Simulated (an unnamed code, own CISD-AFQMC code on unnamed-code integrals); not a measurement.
CH2O, SMILES `[CH]O` (excited triplet; H–C–O–H torsion 102°) (charge 0, multiplicity 3). This triplet is an excited state, 0.96 eV above the relaxed singlet at the level composite: frozen-core CCSD(T) with HF/cc-pV5Z and the correlation energy extrapolated as X^-3 from cc-pVQZ and cc-pV5Z, plus CCSDT(Q) minus CCSD(T) in cc-pVTZ // PBE0-D3(BJ)/def2-TZVP (unnamed code).

Cartesian coordinates (Å):
SMILES: [CH]O
```xyz
4

C      0.5525     0.2758    -0.2387
O     -0.6646     0.2921     0.2863
H      1.3879    -0.2998     0.1636
H     -1.2758    -0.2682    -0.2112
```
Charge 0, spin multiplicity 3.

Frozen-core energies in cc-pVTZ from the unnamed code at a geometry from PBE0-D3(BJ)/def2-TZVP; the HF reference has <S^2> = 2.01 and the T1 diagnostic is 0.020.

| level | energy (Ha) | difference from CCSDT(Q) (mHa) |
|---|---|---|
| HF | -113.82591 | 384.52 |
| MP2 | -114.17947 | 30.96 |
| CCSD | -114.19633 | 14.10 |
| CCSD(T) | -114.20933 | 1.09 |
| CCSDT | -114.20986 | 0.56 |
| phaseless AFQMC, CISD trial (own CISD-AFQMC code on the unnamed code integrals; ±0.27 mHa) | -114.21008 | 0.34 |
| CCSDT(Q) | -114.21042 | 0.00 |
